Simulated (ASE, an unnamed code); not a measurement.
composition SiGe3, cell Si16Ge48, held well above this temperature first [in the CHGNet run: it was liquid; mean temperature 1708 K (target 1690 K); density 4.31 g/cm³, volume +8 % from the start cell's], 1690 K. 6 frames were taken from MD with the machine-learned potential CHGNet 0.3.0 in ASE and computed both with the unnamed code with PBE and with the machine-learned potential CHGNet 0.3.0.

```yaml
plane_wave_cutoff: 370 eV
k-points: one point, (1/4, 1/4, 1/4)
Fermi-Dirac width: 0.146 eV
spin: not polarised; no spin-orbit coupling
```

The cell was prepared with CHGNet: 80 FIRE steps from the random lattice; melt: 800 steps of 1.5 fs, 2295 K, NVT (Langevin); cool: 300 steps of 1.5 fs, 2295 to 1690 K, NVT (Langevin); cool: 400 steps of 2.0 fs, 1690 K, Langevin with a Berendsen-type barostat every 10 steps; settle: 800 steps of 2.0 fs, 1690 K, Langevin with a Berendsen-type barostat every 10 steps; hold: 300 steps, 1690 K, NVT (Langevin) at the mean cell. The atoms began on random sites, so units and networks may differ from a laboratory melt's. On the run's last frame a denser k-mesh moved the forces by 0.086 eV/Å rms, the static pressure by 0.04 GPa and the free energy by 5 meV/atom, which is about how far such values are converged.

Task: Is the potential accurate for this state? Give its errors.

Result: 
```yaml
rms force component in DFT: 0.84 eV/Å
rms force difference, CHGNet less DFT: 0.292 eV/Å
relative_force_difference: 35 %
slope of CHGNet against DFT forces: 0.77
rms_difference_of_relative_energies: 8.4 meV/atom
spread of DFT energies over the frames: 10.9 meV/atom
static pressure, CHGNet less DFT: -1.45 GPa
force_difference_by_element: Ge 0.303, Si 0.256 eV/Å
```
Forces are off by 35 % of their rms size. The potential was trained on another code's PBE and PBE+U relaxation paths of database crystals (MPtrj), so part of the difference is that of settings: a denser k-mesh moves the DFT forces of one frame by 0.086 eV/Å rms and its pressure by 0.04 GPa.
